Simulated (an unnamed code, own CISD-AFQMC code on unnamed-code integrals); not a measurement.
HClSSi, SMILES `S[Si]Cl` (excited triplet; H–S–Si–Cl torsion 90°) (charge 0, multiplicity 3). This triplet is an excited state, 2.00 eV above the relaxed singlet at the level frozen-core CCSD(T)/cc-pVTZ // PBE0-D3(BJ)/def2-TZVP (unnamed code).

Cartesian coordinates (Å):
```xyz
4

S     -1.2414     0.4060     0.4587
Si     0.6682     0.6329    -0.4034
Cl     2.2785    -0.4541     0.2764
H     -1.7053    -0.5849    -0.3318
```
Charge 0, spin multiplicity 3.

Frozen-core correlation energies in cc-pVDZ at a geometry from PBE0-D3(BJ)/def2-TZVP, on an HF energy of -1146.55119 Ha (<S^2> = 2.01). Wave-function levels are from the unnamed code, the walk from an own CISD-AFQMC code on the unnamed code integrals (time step 0.005/Ha, trial state from CCSD amplitudes, largest double 0.02).

| level | correlation energy (mHa) |
|---|---|
| MP2 | -324.6 |
| CCSD | -360.9 |
| CCSD(T) | -371.1 |
| CCSDT(Q) | -373.2 |

Task: What correlation energy does phaseless AFQMC give, and where does it lie among these levels?

Result: -373.5 ± 0.4 mHa (one standard error). AFQMC minus each level: MP2 -48.9 mHa, CCSD -12.5 mHa, CCSD(T) -2.4 mHa, CCSDT(Q) -0.3 mHa.
